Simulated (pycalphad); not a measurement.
**Effect of Fe content in Al-Mn-Fe**

All values are pycalphad results on the COST 507 light-alloy database (1999) (1 atm), not direct measurements. The data set is of 1999 and partly superseded. Amounts are mole fractions of atoms.

### Question
One of these alloys has its liquidus at 898 °C, its solidus at 654 °C, and holds FCC_A1 0.71, AL13FE4 0.18, AL6MN 0.11 at 452 °C. Which?
(A) Al-1.666Mn-14Fe (wt.%)
(B) Al-1.707Mn-9.571Fe (wt.%)
(C) Al-1.772Mn-2.49Fe (wt.%)
(D) Al-1.486Mn-33.34Fe (wt.%)

### Answer
B, Al-1.707Mn-9.571Fe (wt.%). The others: Al-1.772Mn-2.49Fe (wt.%), liquidus 719, solidus 654; Al-1.666Mn-14Fe (wt.%), liquidus 969, solidus 654; Al-1.486Mn-33.34Fe (wt.%), liquidus 1135, solidus 654

Database names, with the compositions (at.%) that they take in these runs: AL13FE4: Al 75 Fe 20-24 Mn 0-4; AL6MN: Al 86 Fe 7-10 Mn 4-7. FCC_A1 is fcc.
